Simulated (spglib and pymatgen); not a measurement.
## Sm$_{2}$Al$_{2}$Fe$_{15}$: one structure

Space group R-3m, hexagonal axes (No. 166); a = b = 8.489 Å, c = 12.558 Å, α = β = 90.00°, γ = 120.00°

| atom | site | symmetry | x | y | z |
|---|---|---|---|---|---|
| Sm | 6c | 3m | 0.0000 | 0.0000 | 0.3468 |
| Al | 6c | 3m | 0.0000 | 0.0000 | 0.1018 |
| Fe | 9d | .2/m | 0.5000 | 0.5000 | 0.5000 |
| Fe | 18f | .2 | 0.0000 | 0.2906 | 0.0000 |
| Fe | 18h | .m | 0.5003 | 0.0005 | 0.1586 |

### Question
Which reflections appear in the electron diffraction pattern down [211]?

### Answer
one of each Friedel pair, out to 0.60 1/Å (kinematic intensities, thin crystal, no double diffraction; above 0.5 % of the strongest):

```
hkl      g (1/Å)  d (Å)  I (%)
-------  -------  -----  -----
2 -2 -2    0.315  3.172    4.9
0 2 -2     0.315  3.172    4.9
2 -1 -3    0.336  2.980     15
1 1 -3     0.336  2.980     15
2 -3 -1    0.369  2.713    4.8
1 -3 1     0.369  2.713    4.8
2 0 -4     0.419  2.387     38
2 -4 0     0.471  2.122    100
3 -3 -3    0.473  2.115     90
0 3 -3     0.473  2.115     90
3 -2 -4    0.481  2.081     14
1 2 -4     0.481  2.081     14
3 -1 -5    0.537  1.863    2.3
2 1 -5     0.537  1.863    2.3
3 -5 -1    0.598  1.672    6.3
2 -5 1     0.598  1.672    6.3
```

The structure is the DFT-relaxed one (GGA, GGA+U or r2SCAN) of Materials Project entry mp-1188423. Worked out with spglib and pymatgen to 0.01 Å.
